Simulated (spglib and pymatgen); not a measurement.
Space group I4/mmm (No. 139); a = b = 3.3867 Å, c = 13.2469 Å, α = β = γ = 90.00°

```tsv
atom	site	symmetry	x	y	z
Bi	4e	4mm	0.0000	0.0000	0.3677
Pd	2a	4/mmm	0.0000	0.0000	0.0000
```

Question: Decompose the zone-centre vibrations into irreducible representations and say which are IR or Raman active.

Answer: Point group 4/mmm, 3 atoms in the primitive cell, 9 modes. Γ = A1g + Eg + 2A2u + 2Eu. Acoustic: A2u + Eu. IR active: A2u + Eu. Raman active: A1g + Eg. Silent: none. (Labels as in phonopy's character tables, standard setting.)

Coordinates from mp-570197 of the Materials Project (computed, not measured). By spglib and pymatgen, symprec 0.01 Å.
